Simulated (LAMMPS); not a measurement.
Size series of Al (fcc), shape Mackay icosahedron: energies at 0 K of the shapes as cut and relaxed, without annealing.

Model: classical MD, pair style adp, file AlCu.adp (LAMMPS).

```tsv
atoms	energy above bulk
55	0.536 eV/atom
147	0.386 eV/atom
309	0.302 eV/atom
561	0.248 eV/atom
923	0.211 eV/atom
2057	0.163 eV/atom
```

Caution (row 55): the potential energy dips on heating as the particle rearranges, so no melting point is read from it.
